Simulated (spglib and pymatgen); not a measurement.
TmWClO$_{4}$: a form to analyse

Space group P-1 (No. 2); a = 6.0513 Å, b = 6.5662 Å, c = 6.9752 Å, α = 73.80°, β = 77.25°, γ = 70.73°

```tsv
atom	site	symmetry	x	y	z
Tm	2i	1	0.2391	0.2048	0.8679
W	2i	1	0.3769	0.3553	0.2650
Cl	2i	1	0.0061	0.0236	0.2243
O	2i	1	0.3444	0.2583	0.5349
O	2i	1	0.5730	0.5287	0.1931
O	2i	1	0.0903	0.5171	0.1895
O	2i	1	0.4799	0.1248	0.1323
```

Which reflections appear in the electron diffraction pattern down [011]?

one of each Friedel pair, out to 0.72 1/Å (kinematic intensities, thin crystal, no double diffraction; above 0.5 % of the strongest):

| hkl | g (1/Å) | d (Å) | I (%) |
|---|---|---|---|
| 100 | 0.177 | 5.655 | 14 |
| 0 1 -1 | 0.248 | 4.038 | 8.3 |
| 1 1 -1 | 0.289 | 3.463 | 100 |
| 1 -1 1 | 0.319 | 3.134 | 3.7 |
| 200 | 0.354 | 2.827 | 0.5 |
| 2 1 -1 | 0.410 | 2.440 | 11 |
| 2 -1 1 | 0.453 | 2.209 | 12 |
| 0 2 -2 | 0.495 | 2.019 | 5.2 |
| 1 2 -2 | 0.508 | 1.968 | 5.9 |
| 300 | 0.531 | 1.885 | 10 |
| 1 -2 2 | 0.543 | 1.841 | 13 |
| 3 1 -1 | 0.561 | 1.781 | 16 |
| 2 2 -2 | 0.578 | 1.731 | 36 |
| 2 -2 2 | 0.638 | 1.567 | 13 |
| 3 2 -2 | 0.687 | 1.456 | 28 |
| 4 1 -1 | 0.724 | 1.380 | 5.1 |

Coordinates from mp-1103683 of the Materials Project (computed, not measured). By spglib and pymatgen, symprec 0.01 Å.
